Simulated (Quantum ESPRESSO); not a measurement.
NaTl2GaF6, space group Fm-3m (No. 225):

```yaml
crystal:
  lattice:
    - [0.00000, 4.28336, 4.28336]
    - [4.28336, 0.00000, 4.28336]
    - [4.28336, 4.28336, 0.00000]
  atoms:
    - { symbol: Na, position: [0.50000, 0.50000, 0.50000] }
    - { symbol: Tl, position: [0.25000, 0.25000, 0.25000] }
    - { symbol: Tl, position: [0.75000, 0.75000, 0.75000] }
    - { symbol: Ga, position: [0.00000, 0.00000, 0.00000] }
    - { symbol: F, position: [0.22633, 0.77367, 0.77367] }
    - { symbol: F, position: [0.77367, 0.22633, 0.22633] }
    - { symbol: F, position: [0.77367, 0.22633, 0.77367] }
    - { symbol: F, position: [0.22633, 0.77367, 0.22633] }
    - { symbol: F, position: [0.77367, 0.77367, 0.22633] }
    - { symbol: F, position: [0.22633, 0.22633, 0.77367] }
```
Geometry: a computed entry of the Materials Project; it was not checked against measured cells. It is NaTl2GaF6 in Fm-3m; whether this form has been observed was not checked. Stability against distortions was not tested.

```
site  Wyckoff letter  site symmetry
----  --------------  -------------
Na                 b           m-3m
Tl                 c           -43m
Ga                 a           m-3m
F                  e            4mm
```

Cores are frozen. Against all-electron runs on small test molecules, this scheme's |Vzz| missed by −6 to +4 % (−29 % in KF) on F.

Q: Where does symmetry force the field gradient to vanish or to be axial, and what does PBE PAW (JTH datasets; density from pw.x of a modified build of Quantum ESPRESSO, gradients reconstructed from it by a script) give?

A: 
```csv
site,by symmetry,Vzz (a.u.),η_Q
Na,vanishes (cubic site),0,–
Tl,vanishes (cubic site),0,–
Ga,vanishes (cubic site),0,–
F,"axial, η = 0 (an axis of order 3 or more)",0.907,0.00
```
